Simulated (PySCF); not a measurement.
SMILES C[SiH](C)C#C[Si](C)(O)O (C5H12O2Si2) at its GFN2-xTB optimised geometry (Å):

```
21

Si    -2.4312    -3.0501     3.9273
C     -1.2945    -4.5547     4.1762
C     -4.2151    -3.6148     3.5828
C     -1.8253    -2.0924     2.4580
C     -1.4374    -1.4850     1.4855
Si    -0.8138    -0.5488     0.0000
C      1.0796    -0.5488     0.0000
O     -1.4767     0.9512     0.0000
O     -1.2941    -1.2361    -1.3898
H     -2.3889    -2.1688     5.1097
H     -1.6127    -5.1577     5.0224
H     -1.2880    -5.1951     3.2984
H     -0.2706    -4.2432     4.3603
H     -4.2689    -4.2346     2.6921
H     -4.6160    -4.1922     4.4115
H     -4.8705    -2.7628     3.4279
H      1.4655    -1.5486    -0.1655
H      1.4767    -0.1972     0.9481
H      1.4733     0.0905    -0.7850
H     -1.3159     1.5486     0.7233
H     -2.1621    -1.0460    -1.7354
```

Method: PBE0/def2-SVP (PySCF).

Map of the Laplacian of the electron density (e/bohr⁵), clipped to [-1.50, 1.50] on the plane z = 0.6 Å:

```
|555555555555555555555555555|
|555555555555555555555555555|
|555555555555555555555555555|
|555555555555555555555555555|
|555555555555555555555555555|
|555555555555555555555555555|
|555555555555555555555555555|
|555555555555555555555555555|
|555555563055555555555555555|
|555555563265555555555555555|
|555555665665555555555555555|
|555555566665555555555555555|
|555555556555555555555555555|
|555555555555555554455555555|
|555555555587555542255555555|
|555555555699545543455555555|
|555555554466555555555555555|
|555555554445555555555555555|
|555555555445555555555555555|
|555555555555555555555555555|
|555555555555555555555555555|
|555555555555555555555555555|
|555555555555555555555555555|
|555555555555555555555555555|
|555555555555555555555555555|
|555555555555555555555555555|
|555555555555555555555555555|
```
Scale: ten equal steps from -1.50 (start of '0') to 1.50 (end of '9'), in the order '0123456789'; x runs from -4.00 to 4.00, y from -4.00 (bottom) to 4.00 (top).
